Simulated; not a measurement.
Spin states of [C4H9Si]+, started from a rough xTB geometry. Each multiplicity (1, 3) was relaxed separately from this start (or a copy with other small noise):

```xyz
14

C      2.4089    -0.6198    -0.1096
C      1.5164     0.3825    -0.0938
Si    -0.3095     0.1500     0.0336
C     -1.3690     1.6798     0.4887
C     -1.1281    -1.4448    -0.3763
H      2.1146    -1.6310    -0.1060
H      3.4688    -0.4128    -0.2018
H      1.9184     1.3827    -0.1228
H     -2.0726     1.9294    -0.2406
H     -1.8552     1.4556     1.4322
H     -0.7373     2.5650     0.7023
H     -1.1580    -2.1200     0.4785
H     -0.6268    -1.9965    -1.1804
H     -2.1706    -1.3201    -0.7041
```

Charge 1. Energies are electronic, without zero-point terms. Only these multiplicities were tried. The multiplicity alone is fixed; the spatial state is the one that the search reached.

**Question.** What spin state does PBE0/def2-TZVP (unrestricted) prefer here?

**Answer.** Singlet < triplet. The singlet lies lowest; the triplet follows 54.4 kcal/mol above it.

| state | ΔE (kcal/mol) | <S²> | point group | bonding | Hessian |
|---|---|---|---|---|---|
| singlet | 0.0 | 0.00 | C1 | same bonds | minimum |
| triplet | 54.4 | 2.01 | C1 | same bonds | minimum |

- singlet: Bonds (Å): C1–C2 1.342, C1–H6 1.086, C1–H7 1.086, C2–Si3 1.802, C2–H8 1.087, Si3–C4 1.824, Si3–C5 1.826, C4–H9 1.099 (the first ones only); angles (°): C2–C1–H6 122.6, C2–C1–H7 121.5, H6–C1–H7 115.8, C1–C2–Si3 121.3, C1–C2–H8 119.4, Si3–C2–H8 119.2, C2–Si3–C4 119.2, C2–Si3–C5 121.3 (the first ones only).
- triplet: Distances (Å): C1–C2 1.431, C1–H6 1.087, C1–H7 1.087, C2–Si3 1.813, C2–H8 1.096, Si3–C4 1.827, Si3–C5 1.826, C4–H9 1.096 (the first ones only); angles (°): C2–C1–H6 120.8, C2–C1–H7 120.9, H6–C1–H7 117.6, C1–C2–Si3 124.6, C1–C2–H8 118.9, Si3–C2–H8 116.5, C2–Si3–C4 119.2, C2–Si3–C5 119.6 (the first ones only).
